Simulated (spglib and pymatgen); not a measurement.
## PrNiB$_{4}$: a form to analyse

A powder of PrNiB4 is tetragonal.

Simulated powder pattern, Cu Kα, λ = 1.54184 Å (kinematic, ideal powder, no thermal factors, no anomalous dispersion; the 18 strongest lines at most, above 1 %, up to 2θ = 90°):

```csv
2θ (°),I/Imax (%)
23.11,65
27.89,20
31.09,79
32.91,17
33.14,27
39.09,100
41.71,15
43.66,16
47.23,33
48.22,16
53.21,17
57.62,24
59.76,11
64.81,12
69.15,10
69.80,12
69.93,12
82.28,19
```

Problem. What lattice and cell parameters give these lines?

Solution. Centring I, a = b = 7.6982 Å, c = 8.6619 Å, α = β = γ = 90.00°. Lines: 23.11° (200), 27.89° (211), 31.09° (202), 32.91° (220), 33.14° (103), 39.09° (222), 41.71° (004), 43.66° (321), 47.23° (400), 48.22° (204), 53.21° (420), 57.62° (422), 59.76° (215), 64.81° (404), 69.15° (503)+(433), 69.80° (424), 69.93° (325), 82.28° (622). The structure behind the pattern has space group I4/mmm (No. 139); the lines alone need not fix it.

Coordinates from mp-861608 of the Materials Project (computed, not measured). Analysis: spglib and pymatgen, 0.01 Å.
